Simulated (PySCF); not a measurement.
Gas-phase reaction: 2 AlCl3.H2O ⇌ AlH3 + O2 + 3 Cl2 + AlH

Method: PySCF energies (xtb for GFN2) plus ideal-gas RRHO corrections (1 bar). † marks an energy on the PBE0/def2-TZVP geometry and frequencies; other levels use their own. CCSD(T) freezes the core. Open shells (unrestricted): O2 (multiplicity 3); the rest are closed-shell singlets. GFN2 has no spin-polarisation term. B3LYP is the form with VWN-RPA correlation. Adducts (AlCl3.H2O) have no counterpoise correction, and HF, PBE, BLYP, B3LYP and PBE0 lack dispersion. AlCl3.H2O, AlH3: computed as isolated molecules; such fragments, hydroxides, amides, oligomers or adducts are transient or little studied in the gas. CCSD(T) isn't extrapolated to the basis-set limit; its ΔH°(298 K) is 2257.9 kJ in def2-SVP and 2241.7 kJ in def2-TZVPP. The harmonic model lacks anharmonicity and excited electronic states, which grow with temperature; levels with a mode under 35 cm⁻¹ are left out. Soft modes under 120 cm⁻¹ make the harmonic entropy rough for AlCl3.H2O.

| level | ΔE electronic, kJ | ΔH°(298 K), kJ | ΔS°(298 K), J/K | ΔG°(2500 K), kJ |
|---|---|---|---|---|
| B3LYP/def2-TZVP† | 2179 | 2107 | 514 | 908 |
| CCSD(T)/def2-SVP† | 2330 | 2258 | 514 | 1059 |
| GFN2-xTB | 2205 | 2144 | 465 | 1085 |
| PBE0/def2-SVP† | 2345 | 2273 | 514 | 1075 |
| PBE0/def2-TZVP | 2250 | 2178 | 514 | 980 |
| LDA/def2-TZVP† | 2329 | 2257 | 514 | 1059 |
| ωB97M-V/def2-TZVP† | 2294 | 2222 | 514 | 1023 |
ΔH° is lowest at B3LYP/def2-TZVP† and highest at PBE0/def2-SVP†. No reference value is set beside these.
